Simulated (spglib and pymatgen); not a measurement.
## DyB2Ru: one structure

Space group Pnma (No. 62); a = 5.918 Å, b = 5.336 Å, c = 6.366 Å, α = 90.00°, β = 90.00°, γ = 90.00°

```
atom  site  symmetry       x       y       z
----  ----  --------  ------  ------  ------
Dy      4c       .m.  0.0102  0.2500  0.3373
B       8d         1  0.1305  0.5844  0.0386
Ru      4c       .m.  0.3182  0.7500  0.3182
```

Problem. Compute the powder pattern for Mo Kα radiation (λ = 0.71073 Å).

Solution. Simulated powder pattern, Mo Kα, λ = 0.71073 Å (kinematic, ideal powder, no thermal factors, no anomalous dispersion; the 30 strongest lines at most, above 1 %, up to 2θ = 45°):

```csv
2θ (°),d (Å),I/Imax (%),hkl
9.41,4.334,14,(101)
9.97,4.089,7.0,(011)
12.82,3.183,21,(002)
13.80,2.959,8.9,(200)
14.57,2.803,11,(102)
15.31,2.668,55,(020)
15.79,2.588,13,(210)
16.47,2.482,89,(112)
17.05,2.397,100,(211)
18.00,2.272,11,(121)
20.02,2.045,18,(022)
20.39,2.008,6.9,(212)
20.50,1.997,13,(103)
20.66,1.981,6.8,(220)
21.19,1.933,9.4,(122)
21.74,1.884,12,(301)
21.90,1.871,8.6,(113)
25.68,1.599,11,(123)
26.70,1.539,10,(321)
27.37,1.502,20,(132)
27.74,1.482,25,(231)
27.85,1.477,18,(114)
28.48,1.445,18,(303)
29.60,1.391,12,(411)
30.90,1.334,7.6,(040)
32.49,1.270,26,(323)
35.59,1.163,9.6,(134)
36.25,1.142,9.4,(215)
38.20,1.086,9.2,(512)
42.52,0.980,11,(343)
```

Coordinates from mp-1189977 of the Materials Project (computed, not measured). Worked out with spglib and pymatgen to 0.01 Å.
